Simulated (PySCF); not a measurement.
All values below come from PBE0-D3(BJ)/def2-TZVP run with PySCF. All species are isolated molecules in the gas phase. Excitations are Tamm–Dancoff values on a coarser integration grid. The basis has no diffuse functions, so Rydberg states are missing or too high.

Reference species (SMILES): `F[Si](Cl)(Cl)Cl` (neutral, multiplicity 1).

The HOMO is -9.63 eV and the T1 excitation (TDA) is 7.35 eV.

Changed species: `Cl[Si](F)(F)F` (1 of 4 F replaced by Cl; the reference has 3 of 4 F replaced by Cl).

Problem. Give the shifts of the HOMO and T1 excitation (TDA).

Solution. the HOMO decreases by 0.82 eV, to -10.45 eV; the T1 excitation (TDA) goes up by 1.23 eV, to 8.58 eV.
